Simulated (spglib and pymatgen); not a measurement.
## Ce2C3 in I-43d

Space group I-43d (No. 220); a = b = c = 8.3983 Å, α = β = γ = 90.00°

```tsv
atom	site	symmetry	x	y	z
Ce	16c	.3.	0.2014	0.2014	0.2014
C	24d	2..	0.0434	0.5000	0.2500
```

**Question.** Describe the stacking of atomic layers parallel to (001) and the surface mesh of an ideal cut.

**Answer.** Surface mesh 8.398 Å × 8.398 Å, angle 90.0°, area 70.53 Å². The stacking repeats (up to a lateral shift) every 4.199 Å. Layers (atoms within 0.1 Å grouped), per mesh:

```csv
layer,height (Å),atoms,formal charge,gap to next (Å)
1,0.01,Ce2 C,+4,0.39
2,0.41,C4,-8,0.39
3,0.80,C Ce2,+4,1.31
4,2.11,Ce2 C,+4,0.39
5,2.51,C4,-8,0.39
6,2.90,C Ce2,+4,1.31
```

With formal charges Ce +3, C -2: the layers are charged, but a repeat unit that starts at layer 1 has no dipole, Tasker type II (non-polar for that cut).

The structure is the DFT-relaxed one (GGA, GGA+U or r2SCAN) of Materials Project entry mp-20181. Analysis: spglib and pymatgen, 0.01 Å.
